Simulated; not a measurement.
Process, species as SMILES: CO[SiH2]OC [dimethoxysilane] -> CO[SiH]OC + H atom (the H-Si bond at the site shown breaks; other sites are not compared here)
Geometries: B3LYP-D3(BJ)/def2-TZVP minima from the program, one conformer each, not searched for the lowest. Frequencies are from the program.
Geometry of the first species:
```
Si
O 1 1.6403
C 2 1.4200 1 124.13
H 3 1.0897 2 108.15 1 -167.88
H 3 1.0933 4 108.86 2 120.72
H 3 1.0947 4 108.70 5 118.18
O 1 1.6403 2 113.34 3 -65.59
C 7 1.4200 1 124.13 2 -65.59
H 8 1.0897 7 108.15 1 -167.88
H 8 1.0933 9 108.86 7 120.72
H 8 1.0947 9 108.70 10 118.18
H 1 1.4775 2 104.41 3 173.99
H 1 1.4775 12 113.73 2 120.65
```
Charge 0, spin multiplicity 1.

Quantity: bond dissociation energy (enthalpy at 298 K, with B3LYP-D3(BJ) rigid-rotor harmonic-oscillator terms), in kJ/mol. Valence correlation only, unless marked. Open shells are spin-unrestricted. Spin-orbit coupling is left out. No relativistic terms. CBS(X,Y): correlation extrapolated as X^-3; Hartree-Fock from the larger set. [CCSD(T)-MP2]/basis is that difference in the basis named.

```json
[
 {"level": "PBE/def2-TZVPD", "program": "unnamed code", "bond dissociation energy (kJ/mol)": "370.2"},
 {"level": "revPBE/def2-TZVPD", "program": "unnamed code", "bond dissociation energy (kJ/mol)": "(withheld)"},
 {"level": "PBE0-D3(BJ)/def2-TZVP", "program": "unnamed code + dftd3", "bond dissociation energy (kJ/mol)": "(withheld)"},
 {"level": "PBE0-D3(BJ)/def2-TZVPD", "program": "unnamed code + dftd3", "bond dissociation energy (kJ/mol)": "381.3"},
 {"level": "SCS-MP2/6-31G", "program": "unnamed code", "bond dissociation energy (kJ/mol)": "340.8"},
 {"level": "CCSD/cc-pV(T+d)Z", "program": "unnamed code", "bond dissociation energy (kJ/mol)": "(withheld)"},
 {"level": "RI-MP2/CBS(cc-pV(T+d)Z,cc-pV(Q+d)Z)+[CCSD(T)-MP2]/cc-pV(T+d)Z", "program": "unnamed code", "bond dissociation energy (kJ/mol)": "410.5"}
]
```

**Question.** Complete the blanks.

**Answer.** 
- revPBE/def2-TZVPD, bond dissociation energy (kJ/mol): 364.1
- PBE0-D3(BJ)/def2-TZVP, bond dissociation energy (kJ/mol): 383.1
- CCSD/cc-pV(T+d)Z, bond dissociation energy (kJ/mol): 404.1
